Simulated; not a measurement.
## Converging the k-point mesh at a smearing width of 0.02 eV: AlB₂ (P6mm, 3 atoms in the cell)

```
CELL_PARAMETERS angstrom
      1.50049    -2.59892     0.00000
      1.50049     2.59892     0.00000
      0.00000     0.00000     3.25022
ATOMIC_POSITIONS crystal
  Al 0.00000 0.00000 0.01538
  B  0.33333 0.66667 0.50000
  B  0.66667 0.33333 0.50000
```

Method of the run: PBEsol, PAW files made with PBE (plane waves).

Base settings: basis.ecutwfc = 420 eV; kpoints.mp_grid.grid = 13 13 10; hamiltonian.xc = pbesol; hamiltonian.pseudopotentials = {kind: paw} (the program's default PAW files); scf.occupations.method = gaussian; scf.occupations.width = 0.1 eV.

In this ladder: scf.occupations.width = 0.02 eV.

Only quantities that move along the ladder and can be compared are tabulated.

The count of work is k-points × plane waves × bands × iterations; it is no time. 

The starting cell has typed, rounded lattice constants, without a prior relaxation at this level. Its lattice was rescaled by up to half a per cent. One atom was moved a little off its site on purpose. The program's pressure includes its estimate of the finite-basis (Pulay) stress.

| kpoints.mp_grid.grid | free energy less the last step's (meV/atom) | pressure (GPa) | largest difference of a force vector from the last step's (eV/Å) | count of work / last |
|---|---|---|---|---|
| 5 5 4 | 12.28 | 0.88 | 0.000 | 0.011 |
| 6 6 5 | 1.07 | 0.28 | 0.026 | 0.018 |
| 8 8 6 | 2.62 | -0.50 | 0.003 | 0.034 |
| 9 9 8 | 8.60 | -0.30 | 0.003 | 0.043 |
| 11 11 9 | 1.07 | 0.12 | 0.004 | 0.058 |
| 14 14 11 | 0.82 | -0.01 | 0.000 | 0.10 |
| 17 17 13 | -0.44 | 0.27 | 0.003 | 0.17 |
| 20 20 16 | -0.14 | 0.31 | 0.001 | 0.29 |
| 25 25 20 | 0.44 | 0.29 | 0.000 | 0.60 |
| 30 30 24 | 0.00 | 0.24 | 0.000 | 1.0 |

Coarsest kpoints.mp_grid.grid that holds the pressure within 0.5 GPa of the last step, with all finer ones: 11 11 9, at 0.058 of the last step's count of work; the step before is off by 0.54 GPa.

Coarsest kpoints.mp_grid.grid that holds the free energy within 2 meV/atom of the last step, with all finer ones: 11 11 9, at 0.058 of the last step's count of work; the step before is off by 8.6 meV/atom.

Coarsest kpoints.mp_grid.grid that holds the forces within 0.02 eV/Å of the last step, with all finer ones: 8 8 6, at 0.034 of the last step's count of work; the step before is off by 0.026 eV/Å.

Keys are those of the program.
